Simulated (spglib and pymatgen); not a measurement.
**YCo: a form to analyse**

Consider the following.

```cif
data_Co2Y2
_chemical_formula_sum 'Y2 Co2'
_space_group_name_H-M_alt 'P 1'
_space_group_IT_number 1
_cell_length_a 7.38411
_cell_length_b 7.38411
_cell_length_c 7.38411
_cell_angle_alpha 30.426
_cell_angle_beta 30.426
_cell_angle_gamma 30.426
loop_
_space_group_symop_operation_xyz
  'x, y, z'
loop_
_atom_site_label
_atom_site_type_symbol
_atom_site_fract_x
_atom_site_fract_y
_atom_site_fract_z
_atom_site_occupancy
Y1 Y 0.40982 0.40982 0.40982 1
Y2 Y 0.59018 0.59018 0.59018 1
Co1 Co 0.82966 0.82966 0.82966 1
Co2 Co 0.17034 0.17034 0.17034 1
```

Reduce this cell to its standard setting and name the space group.

Trigonal, point group -3m, Pearson symbol hR4; the primitive cell holds 4 atoms. Sites, in one of the equivalent choices of origin:

Space group R-3m, hexagonal axes (No. 166); a = b = 3.875 Å, c = 21.111 Å, α = β = 90.00°, γ = 120.00°

```json
[
 {"atom": "Y", "site": "6c", "symmetry": "3m", "x": "0.0000", "y": "0.0000", "z": "0.4098"},
 {"atom": "Co", "site": "6c", "symmetry": "3m", "x": "0.0000", "y": "0.0000", "z": "0.1703"}
]
```

Structure: Materials Project mp-865373, relaxed with DFT. Worked out with spglib and pymatgen to 0.01 Å.
